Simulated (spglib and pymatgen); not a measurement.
# SbTeOs structure problem

An unreduced description of a crystal follows.

```yaml
crystal:
  lattice:
    - [6.50959, -0.69349, -0.46181]
    - [-7.41032, -4.12773, -4.99491]
    - [-5.86990, 7.32878, -0.48533]
  atoms:
    - { symbol: Os, position: [0.61375, 0.39980, 0.78751] }
    - { symbol: Os, position: [0.12889, 0.95166, 0.74923] }
    - { symbol: Os, position: [0.12733, 0.95166, 0.24923] }
    - { symbol: Os, position: [0.61531, 0.39980, 0.28751] }
    - { symbol: Sb, position: [0.61582, 0.53571, 0.01353] }
    - { symbol: Sb, position: [0.33710, 0.53571, 0.51353] }
    - { symbol: Sb, position: [0.12682, 0.81575, 0.52321] }
    - { symbol: Sb, position: [0.40554, 0.81575, 0.02321] }
    - { symbol: Te, position: [0.01706, 0.02251, 0.93269] }
    - { symbol: Te, position: [0.99486, 0.32895, 0.10405] }
    - { symbol: Te, position: [0.74778, 0.02251, 0.43269] }
    - { symbol: Te, position: [0.72558, 0.32895, 0.60405] }
```

Problem. What is the symmetry of this crystal? Give space group, standard cell and sites.

Solution. Monoclinic, point group 2/m, Pearson symbol mP12; the primitive cell holds 12 atoms. Sites, in one of the equivalent choices of origin:

Space group P2₁/c (No. 14); a = 6.6609 Å, b = 6.5627 Å, c = 6.7330 Å, α = 90.00°, β = 113.57°, γ = 90.00°

```tsv
atom	site	symmetry	x	y	z
Sb	4e	1	0.8600	0.1394	0.1148
Te	4e	1	0.3468	0.3654	0.1825
Os	4e	1	0.7241	0.4992	0.2049
```

Coordinates from mp-1103213 of the Materials Project (computed, not measured). Worked out with spglib and pymatgen to 0.01 Å.
